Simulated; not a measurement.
Related cells compared by their Bader charge of Ag.

Cell A: a slab of TiN (rock salt, Fm-3m) cut along (100), 55 atoms, square cell of 9.01 Å (81.2 Å²), symmetry P4mm, 6.8 Å thick under 16 Å of vacuum, in-plane vectors held at the crystal's; planes from bottom to top: Ti9N9 × 3 | Ag, its two faces unlike (dipole correction applied); added, foreign or displaced atoms, above the top plane: Ag bound to 1 N at 2.54 Å and 4 Ti at 3.33 Å; partly filled levels (a metallic host or states in the gap) with PBE; spin state with PBE: run without spin, k-point mesh 3×3×1.
```xyz
55
Lattice="9.0093 0.0000 0.0000 0.0000 9.0093 0.0000 0.0000 0.0000 22.4100" Properties=species:S:1:pos:R:3 pbc="T T T"
Ti     1.4975     1.4975     8.1200
N     -0.0003    -0.0003     7.9387
Ti     0.0061     0.0061    10.1253
N      1.5024     1.5024    10.1192
Ti     1.5097     1.5097    12.1425
N     -0.0034    -0.0034    12.2991
Ti     1.4975     4.5087     8.1200
N      0.0009     3.0031     7.9343
Ti     0.0022     3.0031    10.1197
N      1.5024     4.5038    10.1192
Ti     1.5097     4.4965    12.1425
N     -0.0038     3.0031    12.2854
Ti     1.5009     7.5078     8.1336
N     -0.0003     6.0065     7.9387
Ti     0.0061     6.0001    10.1253
N      1.5011     7.5078    10.1223
Ti     1.5031     7.5078    12.1123
N     -0.0034     6.0096    12.2991
Ti     4.5087     1.4975     8.1200
N      3.0031     0.0009     7.9343
Ti     3.0031     0.0022    10.1197
N      4.5038     1.5024    10.1192
Ti     4.4965     1.5097    12.1425
N      3.0031    -0.0038    12.2854
Ti     4.5087     4.5087     8.1200
N      3.0031     3.0031     7.9251
Ti     3.0031     3.0031    10.0910
N      4.5038     4.5038    10.1192
Ti     4.4965     4.4965    12.1425
N      3.0031     3.0031    12.1695
Ti     4.5053     7.5078     8.1336
N      3.0031     6.0053     7.9343
Ti     3.0031     6.0040    10.1197
N      4.5051     7.5078    10.1223
Ti     4.5031     7.5078    12.1123
N      3.0031     6.0100    12.2854
Ti     7.5078     1.5009     8.1336
N      6.0065    -0.0003     7.9387
Ti     6.0001     0.0061    10.1253
N      7.5078     1.5011    10.1223
Ti     7.5078     1.5031    12.1123
N      6.0096    -0.0034    12.2991
Ti     7.5078     4.5053     8.1336
N      6.0053     3.0031     7.9343
Ti     6.0040     3.0031    10.1197
N      7.5078     4.5051    10.1223
Ti     7.5078     4.5031    12.1123
N      6.0100     3.0031    12.2854
Ti     7.5078     7.5078     8.1378
N      6.0065     6.0065     7.9387
Ti     6.0001     6.0001    10.1253
N      7.5078     7.5078    10.1228
Ti     7.5078     7.5078    12.1098
N      6.0096     6.0096    12.2991
Ag     3.0031     3.0031    14.7143
```

Cell B: a slab of TiN (rock salt, Fm-3m) cut along (100), 55 atoms, square cell of 9.01 Å (81.2 Å²), symmetry Pmm2, 6.8 Å thick under 16 Å of vacuum, in-plane vectors held at the crystal's; planes from bottom to top: Ti9N9 × 3 | Ag, its two faces unlike (dipole correction applied); added, foreign or displaced atoms, above the top plane: Ag bound to 2 Ti at 2.96 Å; partly filled levels (a metallic host or states in the gap) with PBE; spin state with PBE: run without spin, k-point mesh 3×3×1.
```
CELL_PARAMETERS angstrom
      9.00931     0.00000     0.00000
      0.00000     9.00931     0.00000
      0.00000     0.00000    22.47612
ATOMIC_POSITIONS crystal
  Ti 0.16655 0.16640 0.36153
  N  0.00000 0.99975 0.35296
  Ti 0.00000 0.00039 0.45021
  N  0.16695 0.16661 0.44997
  Ti 0.16663 0.16664 0.53858
  N  0.00000 0.99941 0.54698
  Ti 0.16655 0.50026 0.36153
  N  0.00000 0.33333 0.35272
  Ti 0.00000 0.33333 0.44987
  N  0.16695 0.50006 0.44997
  Ti 0.16663 0.50003 0.53858
  N  0.00000 0.33333 0.54687
  Ti 0.16652 0.83333 0.36193
  N  0.00000 0.66692 0.35296
  Ti 0.00000 0.66627 0.45021
  N  0.16695 0.83333 0.45022
  Ti 0.16672 0.83333 0.53862
  N  0.00000 0.66725 0.54698
  Ti 0.50000 0.16675 0.36129
  N  0.33348 0.00017 0.35322
  Ti 0.33475 0.00063 0.45049
  N  0.50000 0.16680 0.45068
  Ti 0.50000 0.16936 0.54245
  N  0.33266 0.99997 0.54718
  Ti 0.50000 0.49992 0.36129
  N  0.33361 0.33333 0.35279
  Ti 0.33384 0.33333 0.44993
  N  0.50000 0.49987 0.45068
  Ti 0.50000 0.49731 0.54245
  N  0.32992 0.33333 0.54391
  Ti 0.50000 0.83333 0.36209
  N  0.33348 0.66649 0.35322
  Ti 0.33475 0.66603 0.45049
  N  0.50000 0.83333 0.45077
  Ti 0.50000 0.83333 0.53938
  N  0.33266 0.66669 0.54718
  Ti 0.83345 0.16640 0.36153
  N  0.66652 0.00017 0.35322
  Ti 0.66525 0.00063 0.45049
  N  0.83305 0.16661 0.44997
  Ti 0.83337 0.16664 0.53858
  N  0.66734 0.99997 0.54718
  Ti 0.83345 0.50026 0.36153
  N  0.66639 0.33333 0.35279
  Ti 0.66616 0.33333 0.44993
  N  0.83305 0.50006 0.44997
  Ti 0.83337 0.50003 0.53858
  N  0.67008 0.33333 0.54391
  Ti 0.83348 0.83333 0.36193
  N  0.66652 0.66649 0.35322
  Ti 0.66525 0.66603 0.45049
  N  0.83305 0.83333 0.45022
  Ti 0.83328 0.83333 0.53862
  N  0.66734 0.66669 0.54718
  Ag 0.50000 0.33333 0.65675
```

Computed with an electronic-structure code (plane waves, PAW), the program's default PAW set, cutoff 420 eV. The structures are at rest with PBE, within the held lattices. Neutral cells; Fermi-Dirac smearing of at most 0.05 eV in the solids, energies taken to zero width. Larger cells are relaxed from a start prepared with the learned potential CHGNet, on a coarser mesh till forces fall under 0.03 eV/Å, which some starts already meet. Cells are local rest points, mostly with their start's symmetry. No correction for cell size. A dispersion term ran beside these levels; it doesn't touch the electrons. Electrons of density maxima off the nuclei are shared among the atoms. Mean over the atoms, with the range where they differ; positive means electrons lost.

**Question.** Predict the Bader charge of Ag (e) of each cell with PBE.

**Answer.** 
| system | PBE |
|---|---|
| A | -0.32 |
| B | -0.37 |

With PBE the value of A exceeds that of B by 0.05 e.

The program is a first-principles code.
